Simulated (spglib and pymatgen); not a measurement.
Space group Fm-3m (No. 225); a = b = c = 9.6251 Å, α = β = γ = 90.00°

```
atom  site  symmetry       x       y       z
----  ----  --------  ------  ------  ------
Cs      8c      -43m  0.2500  0.2500  0.2500
Y       4a      m-3m  0.0000  0.0000  0.0000
Tl      4b      m-3m  0.5000  0.5000  0.5000
F      24e      4m.m  0.0000  0.0000  0.2248
```

**Question.** Decompose the zone-centre vibrations into irreducible representations and say which are IR or Raman active.

**Answer.** Point group m-3m, 10 atoms in the primitive cell, 30 modes. Γ = A1g + Eg + T1g + 2T2g + 5T1u + T2u. Acoustic: T1u. IR active: 4T1u. Raman active: A1g + Eg + 2T2g. Silent: T1g + T2u. (Labels as in phonopy's character tables, standard setting.)

Coordinates from mp-1112482 of the Materials Project (computed, not measured). (spglib and pymatgen; tolerance 0.01 Å.)
